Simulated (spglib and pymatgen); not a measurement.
## SmTl(PSe₃)₂ in P2₁

```cif
data_P4Se12Sm2Tl2
_chemical_formula_sum 'Sm2 Tl2 P4 Se12'
_space_group_name_H-M_alt 'P21'
_space_group_IT_number 4
_space_group_name_Hall 'P 2yb'
_cell_length_a 6.91200
_cell_length_b 7.75593
_cell_length_c 10.35508
_cell_angle_alpha 90.000
_cell_angle_beta 91.001
_cell_angle_gamma 90.000
loop_
_atom_site_label
_atom_site_type_symbol
_atom_site_symmetry_multiplicity
_atom_site_Wyckoff_symbol
_atom_site_fract_x
_atom_site_fract_y
_atom_site_fract_z
_atom_site_occupancy
Sm1 Sm 2 a 0.71350 0.49780 0.50240 1
Tl1 Tl 2 a 0.18770 0.21650 0.99350 1
P1 P 2 a 0.30810 0.72420 0.20180 1
P2 P 2 a 0.18840 0.50680 0.32290 1
Se1 Se 2 a 0.09700 0.93130 0.23050 1
Se2 Se 2 a 0.91150 0.41100 0.24310 1
Se3 Se 2 a 0.34380 0.63250 0.00690 1
Se4 Se 2 a 0.43210 0.30600 0.67820 1
Se5 Se 2 a 0.13640 0.62660 0.51650 1
Se6 Se 2 a 0.42350 0.30910 0.32540 1
```

Question: Decompose the zone-centre vibrations into irreducible representations and say which are IR or Raman active.

Answer: Point group 2, 20 atoms in the primitive cell, 60 modes. Γ = 30A + 30B. Acoustic: A + 2B. IR active: 29A + 28B. Raman active: 29A + 28B. Silent: none. (Labels as in phonopy's character tables, standard setting.)

Structure: Materials Project mp-1105449, relaxed with DFT. By spglib and pymatgen, symprec 0.01 Å.
